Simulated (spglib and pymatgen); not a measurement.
# Ca$_{4}$Ni$_{3}$C$_{5}$ in C2/m

```cif
data_C10Ca8Ni6
_chemical_formula_sum 'Ca8 Ni6 C10'
_space_group_name_H-M_alt 'C2/m'
_space_group_IT_number 12
_space_group_name_Hall '-C 2y'
_cell_length_a 11.07722
_cell_length_b 3.74895
_cell_length_c 9.74325
_cell_angle_alpha 90.000
_cell_angle_beta 112.583
_cell_angle_gamma 90.000
loop_
_atom_site_label
_atom_site_type_symbol
_atom_site_symmetry_multiplicity
_atom_site_Wyckoff_symbol
_atom_site_fract_x
_atom_site_fract_y
_atom_site_fract_z
_atom_site_occupancy
Ca1 Ca 4 i 0.10004 0.00000 0.39827 1
Ca2 Ca 4 i 0.24432 0.50000 0.16322 1
Ni1 Ni 4 i 0.45880 0.00000 0.16317 1
Ni2 Ni 2 a 0.00000 0.00000 0.00000 1
C1 C 4 i 0.39824 0.00000 0.30988 1
C2 C 2 b 0.00000 0.50000 0.00000 1
C3 C 4 i 0.32746 0.00000 0.38903 1
```

Question: Do the factor-group analysis of the Γ-point phonons.

Answer: Point group 2/m, 12 atoms in the primitive cell, 36 modes. Γ = 10Ag + 5Bg + 7Au + 14Bu. Acoustic: Au + 2Bu. IR active: 6Au + 12Bu. Raman active: 10Ag + 5Bg. Silent: none. (Labels as in phonopy's character tables, standard setting.)

Coordinates from mp-28742 of the Materials Project (computed, not measured). By spglib and pymatgen, symprec 0.01 Å.
